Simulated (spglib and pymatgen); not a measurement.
Space group P-42₁m (No. 113); a = b = 8.405 Å, c = 5.192 Å, α = β = γ = 90.00°

```json
[
 {"atom": "Na", "site": "4e", "symmetry": "..m", "x": "0.1648", "y": "0.3352", "z": "0.4919"},
 {"atom": "V", "site": "4e", "symmetry": "..m", "x": "0.3550", "y": "0.1450", "z": "0.0767"},
 {"atom": "Zn", "site": "2a", "symmetry": "-4..", "x": "0.0000", "y": "0.0000", "z": "0.0000"},
 {"atom": "O", "site": "4e", "symmetry": "..m", "x": "0.1476", "y": "0.6476", "z": "0.2464"},
 {"atom": "O", "site": "2c", "symmetry": "2.mm", "x": "0.5000", "y": "0.0000", "z": "0.2016"},
 {"atom": "O", "site": "8f", "symmetry": "1", "x": "0.1708", "y": "0.0954", "z": "0.2059"}
]
```

**Question.** What layers does a cut along (110) meet, and what is the surface unit cell?

**Answer.** Surface mesh 5.192 Å × 11.886 Å, angle 90.0°, area 61.71 Å². The stacking repeats (up to a lateral shift) every 5.943 Å. Layers (atoms within 0.1 Å grouped), per mesh:

```
layer  height (Å)      atoms  formal charge  gap to next (Å)
-----  ----------  ---------  -------------  ---------------
1            0.00         O2             -4             0.35
2            0.35        V O             +3             0.22
3            0.57         Na             +1             0.56
4            1.13         O2             -4             0.45
5            1.58        Zn2             +4             0.45
6            2.03         O2             -4             0.56
7            2.59         Na             +1             0.22
8            2.81        O V             +3             0.35
9            3.16         O2             -4             1.39
10           4.55  Na2 O4 V2             +4             1.39
```

With formal charges Na +1, V +5, Zn +2, O -2: every repeat unit of whole layers carries a dipole, Tasker type III (polar); the ideal cut needs charge compensation.

Structure: Materials Project mp-557323, relaxed with DFT. Worked out with spglib and pymatgen to 0.01 Å.
